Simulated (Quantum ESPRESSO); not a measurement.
```xyz
10
Lattice="0.0000 5.0515 5.0515 5.0515 0.0000 5.0515 5.0515 5.0515 0.0000" Properties=species:S:1:pos:R:3 pbc="T T T"
Cs     7.5773     7.5773     7.5773
Cs     2.5258     2.5258     2.5258
Cs     5.0515     5.0515     5.0515
Sb     0.0000     0.0000     0.0000
F      2.2136     5.0515     5.0515
F      7.8895     5.0515     5.0515
F      5.0515     2.2136     5.0515
F      5.0515     7.8895     5.0515
F      5.0515     5.0515     2.2136
F      5.0515     5.0515     7.8895
```
Geometry: a computed entry of the Materials Project; it was not checked against measured cells. It is Cs3SbF6 in Fm-3m; whether this form has been observed was not checked. Stability against distortions was not tested.

A lattice sum over point charges, one formal value an element (Cs +1, Sb +3, F -1), with no Sternheimer factor, costs far less than a self-consistent run. Taken along the main axis of each site's self-consistent tensor, it gives:

| site | V along that axis, point charges (a.u.) |
|---|---|
| F (atoms 5, 6, 7, 8, 9, 10) | 0.070 |

Task: How do the values of PBE PAW (JTH datasets; density from pw.x of a modified build of Quantum ESPRESSO, gradients reconstructed from it by a script) compare?

Result: 
```csv
site,"Vzz, PAW (a.u.)",PAW over point charges
F,0.459,6.6
```
  Cores are frozen. Against all-electron runs on small test molecules, this scheme's |Vzz| missed by −6 to +4 % (−29 % in KF) on F.
